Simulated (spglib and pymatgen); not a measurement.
HoAlPt: a form to analyse

```cif
data_Al4Ho4Pt4
_chemical_formula_sum 'Ho4 Al4 Pt4'
_space_group_name_H-M_alt 'Pnma'
_space_group_IT_number 62
_space_group_name_Hall '-P 2ac 2n'
_cell_length_a 6.85665
_cell_length_b 4.38387
_cell_length_c 7.70093
_cell_angle_alpha 90.000
_cell_angle_beta 90.000
_cell_angle_gamma 90.000
loop_
_space_group_symop_operation_xyz
  'x, y, z'
  '-x, -y, -z'
  '-x+1/2, -y, z+1/2'
  'x+1/2, y, -z+1/2'
  'x+1/2, -y+1/2, -z+1/2'
  '-x+1/2, y+1/2, z+1/2'
  '-x, y+1/2, -z'
  'x, -y+1/2, z'
loop_
_atom_site_label
_atom_site_type_symbol
_atom_site_symmetry_multiplicity
_atom_site_Wyckoff_symbol
_atom_site_fract_x
_atom_site_fract_y
_atom_site_fract_z
_atom_site_occupancy
Ho1 Ho 4 c 0.02883 0.25000 0.68111 1
Al1 Al 4 c 0.14352 0.25000 0.06365 1
Pt1 Pt 4 c 0.27178 0.25000 0.38260 1
```

Problem. Compute the powder pattern for Fe Kα radiation (λ = 1.93735 Å).

Solution. Simulated powder pattern, Fe Kα, λ = 1.93735 Å (kinematic, ideal powder, no thermal factors, no anomalous dispersion; the 30 strongest lines at most, above 1 %, up to 2θ = 90°):

```tsv
2θ (°)	d (Å)	I/Imax (%)	hkl
29.14	3.850	4.8	(002)
33.54	3.357	35	(102)
33.82	3.330	53	(111)
36.03	3.132	7.4	(201)
42.62	2.665	41	(112)
44.46	2.560	10	(202)
44.68	2.548	100	(211)
47.52	2.404	12	(103)
51.86	2.215	23	(013)
52.45	2.192	33	(020)
52.48	2.191	8.6	(301)
54.72	2.108	18	(113)
59.06	1.965	20	(302)
59.24	1.960	7.3	(311)
60.42	1.925	7.2	(004)
62.75	1.861	7.1	(213)
63.71	1.835	12	(122)
68.82	1.714	7.4	(400)
69.14	1.707	7.8	(114)
69.15	1.707	6.2	(303)
70.49	1.679	5.0	(204)
71.15	1.665	5.6	(222)
73.46	1.620	7.4	(123)
74.71	1.596	6.6	(410)
77.38	1.550	5.9	(321)
82.90	1.463	17	(322)
84.08	1.446	6.2	(024)
85.91	1.422	4.4	(115)
87.16	1.405	4.5	(131)
87.89	1.396	7.4	(314)
```

Coordinates from mp-1103032 of the Materials Project (computed, not measured). By spglib and pymatgen, symprec 0.01 Å.
